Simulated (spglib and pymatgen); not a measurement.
Simulated powder pattern, Cu Kα, λ = 1.54184 Å (kinematic, ideal powder, no thermal factors, no anomalous dispersion; the 14 strongest lines at most, above 1 %, up to 2θ = 90°):

```csv
2θ (°),I/Imax (%)
24.70,100
25.36,78
25.60,38
27.48,40
31.15,29
32.73,22
32.96,61
33.20,31
35.29,27
45.30,14
45.95,38
48.98,35
49.23,31
57.04,15
```

Task: Pick the candidate that matches the pattern.
A) Mg(SbO3)2, P4₂/mnm (No. 136), a = b = 4.6624 Å, c = 9.2637 Å, α = β = γ = 90.00°
B) La3Cu3Sb4, I-43d (No. 220), a = b = c = 9.8909 Å, α = β = γ = 90.00°
C) LaSbO4, P2₁/c (No. 14), a = 5.4106 Å, b = 5.0861 Å, c = 13.6232 Å, α = γ = 90.00°, β = 109.26°
D) Re2SbO6, C2/c (No. 15), a = 16.0883 Å, b = 4.9589 Å, c = 5.5048 Å, α = γ = 90.00°, β = 91.70°

Result: C, LaSbO4, P2₁/c (No. 14), a = 5.4106 Å, b = 5.0861 Å, c = 13.6232 Å, α = γ = 90.00°, β = 109.26°

Other candidates: Re2SbO6, DFT-relaxed, Materials Project mp-15910; La3Cu3Sb4, DFT-relaxed, Materials Project mp-1105594; Mg(SbO3)2, DFT-relaxed, Materials Project mp-3653.

Structure: Materials Project mp-1190427, relaxed with DFT. Analysis: spglib and pymatgen, 0.01 Å.
